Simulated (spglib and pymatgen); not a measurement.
## Na2Cd(GeS3)2: one structure

```cif
data_Cd2Ge4Na4S12
_chemical_formula_sum 'Na4 Cd2 Ge4 S12'
_space_group_name_H-M_alt 'P 1'
_space_group_IT_number 1
_cell_length_a 7.43732
_cell_length_b 7.43732
_cell_length_c 11.74497
_cell_angle_alpha 94.516
_cell_angle_beta 94.516
_cell_angle_gamma 119.931
loop_
_space_group_symop_operation_xyz
  'x, y, z'
loop_
_atom_site_label
_atom_site_type_symbol
_atom_site_fract_x
_atom_site_fract_y
_atom_site_fract_z
_atom_site_occupancy
Na1 Na 0.76560 0.16700 0.88030 1
Na2 Na 0.16700 0.76560 0.38030 1
Na3 Na 0.55750 0.58030 0.01350 1
Na4 Na 0.58030 0.55750 0.51350 1
Cd1 Cd 0.15250 0.65030 0.72070 1
Cd2 Cd 0.65030 0.15250 0.22070 1
Ge1 Ge 0.18680 0.23580 0.24620 1
Ge2 Ge 0.23580 0.18680 0.74620 1
Ge3 Ge 0.88920 0.16480 0.49860 1
Ge4 Ge 0.16480 0.88920 0.99860 1
S1 S 0.03140 0.40400 0.19270 1
S2 S 0.40400 0.03140 0.69270 1
S3 S 0.61030 0.92390 0.38190 1
S4 S 0.92390 0.61030 0.88190 1
S5 S 0.89010 0.02330 0.66350 1
S6 S 0.02330 0.89010 0.16350 1
S7 S 0.47580 0.91760 0.02630 1
S8 S 0.91760 0.47580 0.52630 1
S9 S 0.41620 0.52540 0.73750 1
S10 S 0.52540 0.41620 0.23750 1
S11 S 0.17990 0.18030 0.43530 1
S12 S 0.18030 0.17990 0.93530 1
```

**Question.** Find the space group, the conventional cell and the occupied Wyckoff positions.

**Answer.** Monoclinic, point group m, Pearson symbol mS44; the primitive cell holds 22 atoms. Sites, in one of the equivalent choices of origin:

Space group Cc (No. 9); a = 7.4450 Å, b = 12.8773 Å, c = 11.7450 Å, α = γ = 90.00°, β = 99.05°

```tsv
atom	site	symmetry	x	y	z
Na	4a	1	0.4663	0.2993	0.3803
Na	4a	1	0.0689	0.5114	0.0135
Cd	4a	1	0.4014	0.2489	0.7207
Ge	4a	1	0.2113	0.0245	0.2462
Ge	4a	1	0.0270	0.1378	0.4986
S	4a	1	0.2177	0.1863	0.1927
S	4a	1	0.2671	0.6568	0.3819
S	4a	1	0.4567	0.4334	0.1635
S	4a	1	0.1967	0.7209	0.0263
S	4a	1	0.4708	0.0546	0.7375
S	4a	1	0.1801	0.0002	0.4353
```

Coordinates from mp-1190146 of the Materials Project (computed, not measured). By spglib and pymatgen, symprec 0.01 Å.
